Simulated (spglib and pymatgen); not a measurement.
Space group P-1 (No. 2); a = 10.214 Å, b = 11.268 Å, c = 11.483 Å, α = 89.54°, β = 89.33°, γ = 78.12°

```
atom  site  symmetry       x       y       z
----  ----  --------  ------  ------  ------
Cs      2i         1  0.1154  0.1089  0.7385
Cs      2i         1  0.5545  0.2357  0.6100
Cs      2i         1  0.6995  0.3750  0.1040
Hf      2i         1  0.1076  0.3773  0.3643
Hf      2i         1  0.3078  0.1594  0.1429
Cu      2i         1  0.0788  0.6219  0.4440
Te      2i         1  0.1565  0.4405  0.6011
Te      2i         1  0.0717  0.7928  0.5936
Te      2i         1  0.1929  0.5888  0.2418
Te      2i         1  0.2145  0.1175  0.3908
Te      2i         1  0.0800  0.3631  0.1098
Te      2i         1  0.3903  0.3575  0.2902
Te      2i         1  0.0444  0.1223  0.0681
Te      2i         1  0.5238  0.0909  0.3035
Te      2i         1  0.3317  0.9128  0.0705
Te      2i         1  0.5912  0.7550  0.0693
```

Question: List all atoms of the conventional cell.

Answer: 32 atoms, in fractional coordinates:

```tsv
atom	x	y	z
Cs	0.1154	0.1089	0.7385
Cs	0.8846	0.8911	0.2615
Cs	0.4455	0.7643	0.3900
Cs	0.5545	0.2357	0.6100
Cs	0.3005	0.6250	0.8960
Cs	0.6995	0.3750	0.1040
Hf	0.1076	0.3773	0.3643
Hf	0.8924	0.6227	0.6357
Hf	0.3078	0.1594	0.1429
Hf	0.6922	0.8406	0.8571
Cu	0.0788	0.6219	0.4440
Cu	0.9212	0.3781	0.5560
Te	0.1565	0.4405	0.6011
Te	0.8435	0.5595	0.3989
Te	0.0717	0.7928	0.5936
Te	0.9283	0.2072	0.4064
Te	0.1929	0.5888	0.2418
Te	0.8071	0.4112	0.7582
Te	0.2145	0.1175	0.3908
Te	0.7855	0.8825	0.6092
Te	0.0800	0.3631	0.1098
Te	0.9200	0.6369	0.8902
Te	0.3903	0.3575	0.2902
Te	0.6097	0.6425	0.7098
Te	0.0444	0.1223	0.0681
Te	0.9556	0.8777	0.9319
Te	0.4762	0.9091	0.6965
Te	0.5238	0.0909	0.3035
Te	0.3317	0.9128	0.0705
Te	0.6683	0.0872	0.9295
Te	0.4088	0.2450	0.9307
Te	0.5912	0.7550	0.0693
```

Structure: Materials Project mp-1203208, relaxed with DFT. Worked out with spglib and pymatgen to 0.01 Å.
